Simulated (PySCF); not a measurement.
F3Si, SMILES F[Si](F)F (connectivity only; charge and spin as stated), charge +1, multiplicity 1. Geometry optimised at TPSSh-D3(BJ)/def2-TZVP. The multiplicity is an assumed one; other spin states were not compared. The isomer is the one that the SMILES or the coordinates give; other isomers of the formula were not compared.

PySCF with TDA-PBE/def2-SVPD puts the lowest singlet excitations at 7.71, 8.38, 8.38, 8.80, 8.80, 8.80 eV.

### Question
What are the lowest excitation roots from PySCF with ADC(2)/aug-cc-pVDZ? (The exact figures need the calculation; the answer reports its results.)

### Answer
9.12, 9.73, 9.73, 10.27, 10.27, 10.27 eV. S1 differs by 1.40 eV (second minus first; roots are paired by order, and the bases may differ).
